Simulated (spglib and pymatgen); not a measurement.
Film: TcRu3, P6₃/mmc (No. 194), a = b = 5.4394 Å, c = 4.2770 Å, α = β = 90.00°, γ = 120.00°.

Substrate: CaF2, Fm-3m (No. 225), a = b = c = 5.5160 Å, α = β = γ = 90.00°; face (111).

Q: Find a small coincidence cell for low-index faces of TcRu3 on CaF2 (111), and its misfit.

A: One answer among several that fit: lattice matching after Zur and McGill, cells up to 250 Å², about 3 % in length and 1 % in angle, strain as put on the film; geometry alone, chemistry at the interface ignored.

```csv
film face,film meshes,substrate meshes,area (Å²),side 1 (Å),side 2 (Å),angle (°),strain 1 (%),strain 2 (%)
(001),7,13,171.3,14.06,14.06,60.0,-2.3,-2.3
(100),4,7,92.2,6.76,14.06,76.1,-2.4,+1.6
(110),none,–,–,–,–,–,–,–
(101),5,13,171.3,6.76,25.58,82.4,-2.4,+1.5
```

CaF2: Coordinates from mp-2741 of the Materials Project (computed, not measured).

Structure: Materials Project mp-867356, relaxed with DFT. (spglib and pymatgen; tolerance 0.01 Å.)
